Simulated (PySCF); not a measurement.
Gas-phase reaction: CH₃OCH₃ + C₃H₄ (allene) ⇌ C₄H₁₀ (isobutane) + CO

Computed with PySCF (xtb for GFN2) and rigid-rotor harmonic-oscillator thermochemistry at 1 bar. 'Table' is the NASA 1993 thermochemical table (part measured, part estimated). † marks an energy on the PBE0/def2-TZVP geometry and frequencies; other levels use their own. MP2 freezes the core. 6-31G* has spherical d functions here. All species are closed-shell singlets. B3LYP is the form with VWN-RPA correlation. MP2 isn't extrapolated to the basis-set limit; its ΔH°(298 K) is -300.0 kJ in def2-SVP and -268.6 kJ in def2-TZVPP. The harmonic model lacks anharmonicity and excited electronic states, which grow with temperature; levels with a mode under 35 cm⁻¹ are left out. Internal rotation in CH₃OCH₃, C₄H₁₀ (isobutane) is treated as a harmonic vibration of one conformer, which makes the entropy rough.

log10 K (1 bar standard state):

| T (K) | table | B3LYP/6-31G* | BLYP/def2-TZVP† | GFN2-xTB | MP2/def2-SVP† | MP2/def2-TZVPP† |
|---|---|---|---|---|---|---|
| 500 | 25.4 | 22.2 | 19.6 | 4.9 | 30.5 | 27.2 |
| 800 | 15.6 | 13.6 | 12.0 | 2.7 | 18.8 | 16.7 |
| 1200 | 10.1 | 8.8 | 7.7 | 1.5 | 12.3 | 10.9 |
| 1800 | 6.5 | 5.7 | 4.9 | 0.6 | 8.0 | 7.0 |
| 2500 | 4.5 | 3.9 | 3.4 | 0.2 | 5.6 | 4.9 |
Ten kJ in ΔG° is worth 1.04 decades in K at 500 K and 0.21 at 2500 K.
